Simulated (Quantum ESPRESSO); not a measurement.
# AlN (F-43m): the LO frequency by hand

Wanted: the LO mode of AlN (F-43m) from the TO mode and the field response.

Main program and level: Quantum ESPRESSO 7.5; DFT LDA, scalar-relativistic, plane waves, PseudoDojo norm-conserving pseudopotentials.

## Step 1: The relaxed structure

The structure is cubic, space group F-43m (No. 216). The conventional cell has a = 4.333 Å, b = 4.333 Å, c = 4.333 Å, α = 90.00°, β = 90.00°, γ = 90.00°. Nearest to Al lie 4 N at 1.88 Å. Nearest to N lie 4 Al at 1.88 Å. Farther neighbours and most contacts between anions are not listed.

Coordinates:

```
CELL_PARAMETERS angstrom
0.00000 2.16650 2.16650
2.16650 0.00000 2.16650
2.16650 2.16650 0.00000
ATOMIC_POSITIONS crystal
Al 0.00000 0.00000 0.00000
N 0.75000 0.75000 0.75000
```

This is the cell after its relaxation at this level of theory, not the database cell from which that began.

## Step 2: What the response run gave

A linear-response run on the relaxed cell, with the response to an electric field; only its zone-centre results are used. Cutoff 84 Ry, k mesh 8×8×8.

The program printed:

```text
[banners, grids, parts of the stress and lines that vanish by symmetry left out]
Program PHONON v.7.5
     Reading xml data from directory:

[...]
Exchange-correlation= PW
                           (   1   4   0   0   0   0   0)
[...]
kinetic-energy cut-off    =      84.0000  Ry
     charge density cut-off    =     336.0000  Ry
     convergence threshold     =      1.0E-18
[...]
Exchange-correlation= PW
                           (   1   4   0   0   0   0   0)
[...]
q = (   0.0000000   0.0000000   0.0000000 )
     25 Sym.Ops. (with q -> -q+G )
     G cutoff =  285.3154  (  14211 G-vectors)     FFT grid: ( 36, 36, 36)
     number of k points=    29
[...]
Mode symmetry, T_d (-43m)  point group:
[...]
Dielectric constant
[...]
End of electric fields calculation
          Dielectric constant in cartesian axis
          (       4.500022387      -0.000000000      -0.000000000 )
          (      -0.000000000       4.500022387       0.000000000 )
          (      -0.000000000       0.000000000       4.500022387 )
          Effective charges (d Force / dE) in cartesian axis without acoustic sum rule applied (asr)
           atom    1  Al    Mean Z*:        2.52838
      Ex  (        2.52838        0.00000       -0.00000 )
      Ey  (        0.00000        2.52838       -0.00000 )
      Ez  (       -0.00000       -0.00000        2.52838 )
           atom    2  N     Mean Z*:       -2.53146
      Ex  (       -2.53146       -0.00000       -0.00000 )
      Ey  (       -0.00000       -2.53146       -0.00000 )
      Ez  (       -0.00000       -0.00000       -2.53146 )
          Effective charges Sum: Mean:       -0.00309
[...]
Effective charges (d Force / dE) in cartesian axis with asr applied:
           atom    1  Al    Mean Z*:        2.52992
[...]
atom    2  N     Mean Z*:       -2.52992
[...]
Representation #   1 modes #   1   2   3
[...]
End of self-consistent calculation
     Convergence has been achieved
     Representation #   2 modes #   4   5   6
[...]
End of self-consistent calculation
     Convergence has been achieved
[...]
Dielectric constant in cartesian axis
          (       4.500022387      -0.000000000      -0.000000000 )
          (      -0.000000000       4.500022387       0.000000000 )
          (      -0.000000000       0.000000000       4.500022387 )
          Effective charges (d Force / dE) in cartesian axis without acoustic sum rule applied (asr)
           atom    1  Al    Mean Z*:        2.52838
      Ex  (        2.52838        0.00000       -0.00000 )
      Ey  (        0.00000        2.52838       -0.00000 )
      Ez  (       -0.00000       -0.00000        2.52838 )
           atom    2  N     Mean Z*:       -2.53146
      Ex  (       -2.53146       -0.00000       -0.00000 )
      Ey  (       -0.00000       -2.53146       -0.00000 )
      Ez  (       -0.00000       -0.00000       -2.53146 )
          Effective charges Sum: Mean:       -0.00309
[...]
Effective charges (d Force / dE) in cartesian axis with asr applied:
           atom    1  Al    Mean Z*:        2.52992
[...]
atom    2  N     Mean Z*:       -2.52992
[...]
q = (    0.000000000   0.000000000   0.000000000 )
[...]
freq (    1) =      -0.032182 [THz] =      -1.073488 [cm-1]
     freq (    2) =      -0.032182 [THz] =      -1.073488 [cm-1]
     freq (    3) =      -0.032182 [THz] =      -1.073488 [cm-1]
     freq (    4) =      20.071053 [THz] =     669.498255 [cm-1]
     freq (    5) =      20.071053 [THz] =     669.498255 [cm-1]
     freq (    6) =      20.071053 [THz] =     669.498255 [cm-1]
[...]
Mode symmetry, T_d (-43m)  point group:
     freq (   1-   3) =         -1.1  [cm-1]   --> T_2  G_15 P_4   I+R
     freq (   4-   6) =        669.5  [cm-1]   --> T_2  G_15 P_4   I+R

   JOB DONE.
```

```tsv
quantity	value
cell volume Ω (Å³)	20.338
mass of Al (u)	26.982
mass of N (u)	14.007
Born charge of Al, raw (e)	2.528
Born charge of N, raw (e)	-2.531
ε∞	4.500
ω(TO) after the sum rule (cm⁻¹)	669.5
```

## Step 3: The calculation

The charges must sum to zero over the cell; taking off their mean, -0.002 e, leaves Z* = 2.530 e on Al. In the polar mode Al moves against N, so the reduced mass is μ = 26.98 × 14.01 / 40.99 = 9.220 u.

A longitudinal wave builds up a field that adds to the restoring force: ω(LO)² = ω(TO)² + 4π Z*² / (μ Ω ε∞), in Hartree atomic units. With μ = 16808 electron masses and Ω = 137.25 bohr³ the second term is 7.7483e-06 Ha², or 373230 cm⁻² (1 Ha = 219474.6 cm⁻¹).

So ω(LO) = √(448230 + 373230) = 906.3 cm⁻¹, and by the Lyddane-Sachs-Teller relation ε₀ = ε∞ (ω(LO)/ω(TO))² = 8.25.

## Step 4: Check against the program

The analysis program adds the same non-analytic term to the full matrix, here for q along (1 0 0).

The program printed:

```text
[banner, memory and clock lines left out]
Program DYNMAT v.7.5

     Reading Dynamical Matrix from file g.dyn
     ...Force constants read
     ...epsilon and Z* read

     Polarizability (A^3 units)
     multiply by 0.461537 for Clausius-Mossotti correction
         5.664582   -0.000000   -0.000000
        -0.000000    5.664582    0.000000
        -0.000000    0.000000    5.664582

     IR activities are in (D/A)^2/amu units

# mode   [cm-1]    [THz]      IR
    1      0.00    0.0000    0.0000
    2      0.00    0.0000    0.0000
    3      0.00    0.0000    0.0000
    4    669.50   20.0711   16.0152
    5    669.50   20.0711   16.0152
    6    906.34   27.1714   16.0152
```

ε₀ comes from the program's run without a direction of q.

```tsv
quantity	by hand	program
ω(LO) (cm⁻¹)	906.3	906.3
ε₀	8.25	8.25
```

## Step 5: Outcome

```yaml
to_mode: 669.5 cm⁻¹
lo_mode: 906.3 cm⁻¹
static_dielectric_constant: 8.247
```

The LO mode of AlN (F-43m) lies at 906 cm⁻¹, 237 cm⁻¹ above the TO mode; the formula meets the program within 0.1 cm⁻¹, as it must for a cubic crystal with one polar mode. ω(LO)² − ω(TO)² goes with Z*²/ε∞: an error of 5 % in ε∞ would move the LO mode by 9.9 cm⁻¹, and semilocal functionals tend to overestimate ε∞. These are harmonic values at zero temperature, at the volume of this functional, for the structure held cubic; stability elsewhere in the zone is no part of this calculation.

Wall times in the study that this comes from, which may hold more runs than are used here (AlN, 2 atoms, k-mesh 8×8×8), on shared hosts:

| program | run | level | cutoff | hardware | runs | wall time |
| --- | --- | --- | --- | --- | --- | --- |
| Quantum ESPRESSO's pw.x | SCF | LDA | 84 Ry | 4 MPI ranks of Intel Xeon at 2.70GHz | 2 | 4.4 to 5.5 s each |
| Quantum ESPRESSO's pw.x | cell relaxation | LDA | 101 Ry | 4 MPI ranks of Intel Xeon at 2.70GHz | 1 | 25 s |
| Quantum ESPRESSO's ph.x | phonons by linear response | LDA | 84 Ry | 4 MPI ranks of Intel Xeon at 2.70GHz | 1 | 45 s |
| Quantum ESPRESSO's dynmat.x | zone-centre modes, IR and Raman | LDA | 84 Ry | 1 thread of Intel Xeon at 2.70GHz | 2 | 0.71 s each |
| Quantum ESPRESSO's pw.x | cell relaxation | PBE | 101 Ry | 4 MPI ranks of Intel Xeon at 2.70GHz | 1 | 20 s |
| Quantum ESPRESSO's pw.x | SCF | PBE | 84 Ry | 4 MPI ranks of Intel Xeon at 2.70GHz | 2 | 6.2 to 14 s each |
| Quantum ESPRESSO's ph.x | phonons by linear response | PBE | 84 Ry | 4 MPI ranks of Intel Xeon at 2.70GHz | 1 | 41 s |
| Quantum ESPRESSO's dynmat.x | zone-centre modes, IR and Raman | PBE | 84 Ry | 1 thread of Intel Xeon at 2.70GHz | 2 | 0.72 to 0.74 s each |
| Quantum ESPRESSO's pw.x | cell relaxation | PBEsol | 101 Ry | 4 MPI ranks of Intel Xeon at 2.70GHz | 1 | 29 s |
| Quantum ESPRESSO's pw.x | SCF | PBEsol | 84 Ry | 4 MPI ranks of Intel Xeon at 2.70GHz | 2 | 6 to 8.8 s each |
| Quantum ESPRESSO's ph.x | phonons by linear response | PBEsol | 84 Ry | 4 MPI ranks of Intel Xeon at 2.70GHz | 1 | 25 s |
| Quantum ESPRESSO's dynmat.x | zone-centre modes, IR and Raman | PBEsol | 84 Ry | 1 thread of Intel Xeon at 2.70GHz | 2 | 0.67 to 0.69 s each |

Each time is that of one step. Some steps read the files of earlier runs, which need not all be listed here.

[Host names and launcher messages were left out of these logs when they were recorded.]

[Logs are printed without paths, hosts, clocks, repeated set-up lines and the standing remarks that a program may print on its own settings, such as how far it seeks lower states.]

[Hosts, paths, dates, database ids (printed as entryN), source tags and the programs' standing remarks are cut or masked in the printed files.]
